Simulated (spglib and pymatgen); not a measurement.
## LaNi₃B: one structure

An unreduced description of a crystal follows.

```
LaNi3B
1.0
    2.45464     3.54147     4.11172
   -4.90927     7.08294     0.00000
    2.45464    -3.54147     4.11172
B La Ni
2 2 6
Cartesian
  0.11002   1.01066   2.22600
  0.11002   4.55213   4.38844
 -2.34461   8.09360   3.91460
 -2.34461   4.55213   2.69984
  1.33734   3.30384   5.36308
 -3.57193   6.84531   1.25136
  0.11002   2.78140   3.30722
 -1.11729   5.80043   5.36308
 -1.11730   2.25896   1.25136
  2.56466   2.78140   7.41894
```

Q: Find the space group, the conventional cell and the occupied Wyckoff positions.

A: Orthorhombic, point group mmm, Pearson symbol oI20; the primitive cell holds 10 atoms. Sites, in one of the equivalent choices of origin:

Space group Imma (No. 74); a = 4.9093 Å, b = 7.0829 Å, c = 8.2234 Å, α = 90.00°, β = 90.00°, γ = 90.00°

| atom | site | symmetry | x | y | z |
|---|---|---|---|---|---|
| La | 4e | mm2 | 0.0000 | 0.2500 | 0.5739 |
| Ni | 8g | .2. | 0.2500 | 0.0738 | 0.2500 |
| Ni | 4a | 2/m.. | 0.0000 | 0.0000 | 0.0000 |
| B | 4e | mm2 | 0.0000 | 0.2500 | 0.1315 |

Coordinates from mp-1205795 of the Materials Project (computed, not measured). Worked out with spglib and pymatgen to 0.01 Å.
